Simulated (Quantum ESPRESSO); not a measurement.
# CaTlF3: field gradients at the nuclei

```
CELL_PARAMETERS angstrom
      3.19069    -3.18863     0.00000
      3.19069     3.18863     0.00000
     -0.00812     0.00000     4.50861
ATOMIC_POSITIONS crystal
  Ca 0.50094 0.50094 0.48738
  Tl 0.00823 0.00823 0.99386
  F  0.49850 0.00042 0.48310
  F  0.00042 0.49850 0.48310
  F  0.48850 0.48850 0.98695
```
Geometry: a computed entry of the Materials Project; it was not checked against measured cells. It is CaTlF3 in Cm; whether this form has been observed was not checked. Stability against distortions was not tested.

Convention: |Vzz| is the largest principal value, η_Q = (Vxx − Vyy)/Vzz, |C_Q| = |eQVzz/h|. Cores are frozen. Against all-electron runs on small test molecules, this scheme's |Vzz| missed by −6 to +4 % (−29 % in KF) on F. Tl had no test against all-electron runs. Spin–orbit coupling is left out, a limit on Tl.

Quadrupole moments taken as inputs (sizes, barn, from the tables of PySCF and pymatgen): ⁴³Ca 0.0408.

Task: What do the calculations give at each independent site (field gradients by a PBE PAW density (pw.x of a modified build of Quantum ESPRESSO, JTH datasets) with the all-electron reconstruction of Petrilli and co-workers, 22.5 Ha, k-mesh 5×5×5 through Γ)?

Result: 
```
site             site symmetry  Vzz (a.u.)   η_Q        ∣C_Q∣ (MHz)
---------------  -------------  ----------  ----  -----------------
Ca (atom 1)                  m  under 0.02     –  under 0.19 (⁴³Ca)
Tl (atom 2)                  m      -0.034  0.15                  –
F1 (atoms 3, 4)              1       0.032  0.19                  –
F2 (atom 5)                  m       0.030  0.32                  –
```
